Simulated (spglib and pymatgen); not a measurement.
## Na2Ge2Se5: a form to analyse

Here is the system:

```
Na2Ge2Se5
1.0
    6.66660    -6.76926     0.00000
    6.66660     6.76926     0.00000
    0.00000     0.00000    11.07985
Na Ge Se
8 8 20
Direct
  0.92540   0.42260   0.75000
  0.07460   0.57740   0.25000
  0.42260   0.92540   0.25000
  0.57740   0.07460   0.75000
  0.14440   0.14440   0.50000
  0.85560   0.85560   0.50000
  0.85560   0.85560   0.00000
  0.14440   0.14440   0.00000
  0.59490   0.68570   0.75000
  0.40510   0.31430   0.25000
  0.68570   0.59490   0.25000
  0.31430   0.40510   0.75000
  0.25620   0.74380   0.92070
  0.74380   0.25620   0.07930
  0.74380   0.25620   0.42070
  0.25620   0.74380   0.57930
  0.73190   0.83230   0.25000
  0.26810   0.16770   0.75000
  0.83230   0.73190   0.75000
  0.16770   0.26810   0.25000
  0.15590   0.84410   0.08780
  0.84410   0.15590   0.91220
  0.84410   0.15590   0.58780
  0.15590   0.84410   0.41220
  0.15140   0.84860   0.75000
  0.84860   0.15140   0.25000
  0.49760   0.20320   0.07430
  0.50240   0.79680   0.92570
  0.50240   0.79680   0.57430
  0.49760   0.20320   0.42570
  0.20320   0.49760   0.92570
  0.79680   0.50240   0.07430
  0.79680   0.50240   0.42570
  0.20320   0.49760   0.57430
  0.56030   0.43970   0.75000
  0.43970   0.56030   0.25000
```

Q: What is the symmetry of this crystal? Give space group, standard cell and sites.

A: Orthorhombic, point group mmm, Pearson symbol oS72; the primitive cell holds 36 atoms. Sites, in one of the equivalent choices of origin:

Space group Cmcm (No. 63); a = 13.333 Å, b = 13.539 Å, c = 11.080 Å, α = β = γ = 90.00°

```tsv
atom	site	symmetry	x	y	z
Na	8g	..m	0.3260	0.2514	0.2500
Na	8e	2..	0.1444	0.0000	0.0000
Ge	8g	..m	0.1403	0.4546	0.2500
Ge	8f	m..	0.0000	0.2562	0.0793
Se	8g	..m	0.2179	0.0502	0.2500
Se	8f	m..	0.0000	0.1559	0.5878
Se	4c	m2m	0.0000	0.1514	0.2500
Se	16h	1	0.1496	0.3528	0.0743
Se	4c	m2m	0.0000	0.5603	0.2500
```

Structure: Materials Project mp-18619, relaxed with DFT. Analysis: spglib and pymatgen, 0.01 Å.
